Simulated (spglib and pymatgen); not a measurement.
Data:

```
Ba4Os6ClO18
1.0
   -4.74383     4.74383     4.74383
    4.74383    -4.74383     4.74383
    4.74383     4.74383    -4.74383
Ba Os Cl O
4 6 1 18
Cartesian
  1.75427   7.73338   1.75427
  2.98956  -2.98956   6.49809
  6.49809  -2.98956   2.98956
  2.98956   2.98956   2.98956
  3.46489   4.74383   0.00000
  1.27894   0.00000   4.74383
  4.74383   0.00000   3.46489
  0.00000   4.74383   1.27894
  0.00000   3.46489   4.74382
  4.74383   1.27894   0.00000
  0.00000   0.00000   0.00000
 -1.33207   1.98577   4.63472
  6.07589   2.75806  -0.10911
  3.41176   2.75806   0.10911
  1.33207   1.98577   4.85293
  1.98577   4.85293   1.33207
  2.75806  -0.10911   6.07589
  1.98577   4.63472  -1.33207
  2.75806   0.10911   3.41176
  0.10911   3.41176   2.75806
 -0.10911   6.07589   2.75806
  4.85293   1.33207   1.98577
  4.63472  -1.33207   1.98577
  6.27134   0.00000   0.00000
  3.21631   0.00000   0.00000
  0.00000   0.00000   6.27134
  0.00000   0.00000   3.21631
  0.00000   6.27134   0.00000
  0.00000   3.21631   0.00000
```

Determine the space group and list the independent atoms.

Cubic, point group 23, Pearson symbol cI58; the primitive cell holds 29 atoms. Sites, in one of the equivalent choices of origin:

Space group I23 (No. 197); a = 9.4877 Å, b = 9.4877 Å, c = 9.4877 Å, α = 90.00°, β = 90.00°, γ = 90.00°

```tsv
atom	site	symmetry	x	y	z
Ba	8c	.3.	0.3151	0.3151	0.3151
Os	12e	2..	0.0000	0.5000	0.1348
Cl	2a	23.	0.0000	0.0000	0.0000
O	24f	1	0.0115	0.3596	0.2907
O	12d	2..	0.0000	0.0000	0.3390
```

Coordinates from mp-561099 of the Materials Project (computed, not measured). Worked out with spglib and pymatgen to 0.01 Å.
